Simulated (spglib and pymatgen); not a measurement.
HfAsRu: one structure

The cell below is in an arbitrary setting: basis, origin, orientation and order of atoms are not standard.

```cif
data_As6Hf6Ru6
_chemical_formula_sum 'As6 Hf6 Ru6'
_space_group_name_H-M_alt 'P 1'
_space_group_IT_number 1
_cell_length_a 18.00281
_cell_length_b 7.68187
_cell_length_c 10.17346
_cell_angle_alpha 48.534
_cell_angle_beta 92.133
_cell_angle_gamma 46.039
loop_
_space_group_symop_operation_xyz
  'x, y, z'
loop_
_atom_site_label
_atom_site_type_symbol
_atom_site_fract_x
_atom_site_fract_y
_atom_site_fract_z
_atom_site_occupancy
As1 As 0.64601 0.06625 0.23591 1
As2 As 0.40460 0.51118 0.63779 1
As3 As 0.90460 0.67670 0.80503 1
As4 As 0.39470 0.20640 0.29513 1
As5 As 0.14601 0.67317 0.68245 1
As6 As 0.89470 0.04088 0.12789 1
Hf1 Hf 0.87042 0.01164 0.87542 1
Hf2 Hf 0.35144 0.60776 0.31787 1
Hf3 Hf 0.85144 0.89908 0.42221 1
Hf4 Hf 0.72910 0.87320 0.87398 1
Hf5 Hf 0.22910 0.36768 0.37674 1
Hf6 Hf 0.37042 0.38132 0.94058 1
Ru1 Ru 0.30365 0.39155 0.62420 1
Ru2 Ru 0.24789 0.06931 0.81320 1
Ru3 Ru 0.74789 0.05883 0.06844 1
Ru4 Ru 0.80365 0.40203 0.36896 1
Ru5 Ru 0.64436 0.12466 0.45588 1
Ru6 Ru 0.14436 0.62466 0.95588 1
```

Find the space group, the conventional cell and the occupied Wyckoff positions.

Orthorhombic, point group mm2, Pearson symbol oI36; the primitive cell holds 18 atoms. Sites, in one of the equivalent choices of origin:

Space group Ima2 (No. 46); a = 7.653 Å, b = 11.513 Å, c = 6.703 Å, α = β = γ = 90.00°

```csv
atom,site,symmetry,x,y,z
Hf,4b,m..,0.2500,0.7174,0.0254
Hf,4b,m..,0.7500,0.0014,0.1667
Hf,4b,m..,0.2500,0.3022,0.0444
As,4b,m..,0.2500,0.5267,0.2498
As,8c,1,0.0050,0.1664,0.2462
Ru,4a,..2,0.0000,0.0000,0.5015
Ru,8c,1,0.0279,0.3776,0.3700
```

Coordinates from mp-1212409 of the Materials Project (computed, not measured). Analysis: spglib and pymatgen, 0.01 Å.
